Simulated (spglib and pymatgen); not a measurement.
```cif
data_Ga3Mg3Tb3
_chemical_formula_sum 'Tb3 Mg3 Ga3'
_space_group_name_H-M_alt 'P-62m'
_space_group_IT_number 189
_space_group_name_Hall 'P -6 -2'
_cell_length_a 7.26213
_cell_length_b 7.26213
_cell_length_c 4.42902
_cell_angle_alpha 90.000
_cell_angle_beta 90.000
_cell_angle_gamma 120.000
loop_
_atom_site_label
_atom_site_type_symbol
_atom_site_symmetry_multiplicity
_atom_site_Wyckoff_symbol
_atom_site_fract_x
_atom_site_fract_y
_atom_site_fract_z
_atom_site_occupancy
Tb1 Tb 3 f 0.00000 0.57464 0.00000 1
Mg1 Mg 3 g 0.75494 0.75494 0.50000 1
Ga1 Ga 2 d 0.33333 0.66667 0.50000 1
Ga2 Ga 1 a 0.00000 0.00000 0.00000 1
```

Task: Describe the stacking of atomic layers parallel to (001) and the surface mesh of an ideal cut.

Result: Surface mesh 7.262 Å × 7.262 Å, angle 120.0°, area 45.67 Å². The stacking repeats (up to a lateral shift) every 4.429 Å. Layers (atoms within 0.1 Å grouped), per mesh:

```tsv
layer	height (Å)	atoms	gap to next (Å)
1	0.00	Ga Tb3	2.21
2	2.21	Ga2 Mg3	2.21
```

Structure: Materials Project mp-1205835, relaxed with DFT. Analysis: spglib and pymatgen, 0.01 Å.
